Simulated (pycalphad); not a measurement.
CALPHAD calculation (pycalphad, COST 507 light-alloy database (1999)), 1 atm. The data set is of 1999 and partly superseded. The system is extrapolated from its subsystems; higher-order compounds may be missing.

Molar enthalpy of Al-2.349Cu-7.078Fe (wt.%) in equilibrium (SER reference):

```csv
T (K),H (kJ/mol),phases
1850,54.78,liquid
1775,52.37,liquid
1700,49.96,liquid
1625,47.56,liquid
1550,45.16,liquid
1475,42.77,liquid
1400,40.38,liquid
1325,37.99,liquid
1250,35.61,liquid
1175,33.22,liquid
1150,32.43,liquid
1125,31.64,liquid
1100,30.49,liquid + AL13FE4
1025,26.89,liquid + AL13FE4
950,23.78,liquid + AL13FE4
875,11.90,fcc + AL13FE4 + liquid
850,10.88,fcc + AL13FE4
825,10.09,fcc + AL13FE4
800,9.31,fcc + AL13FE4
725,6.99,fcc + AL13FE4 + ALCU_THETA
650,4.65,fcc + AL13FE4 + ALCU_THETA
575,2.44,fcc + AL13FE4 + ALCU_THETA
500,0.35,fcc + AL13FE4 + ALCU_THETA
```

Cooling from 1125 K to 850 K, across the freezing range, releases 20.8 kJ/mol, or 731 J/g. The slope is 32 J/(mol K) in the liquid and 32 J/(mol K) just below the solidus, where it includes any heat of precipitation. Liquidus 1116 K, solidus 865 K. Changes were sought between steps of 25 K, so a narrower field can be missed.

Database names, with the compositions (at.%) that they take in these runs: AL13FE4: Al 76 Fe 24; ALCU_THETA: Al 67 Cu 32.
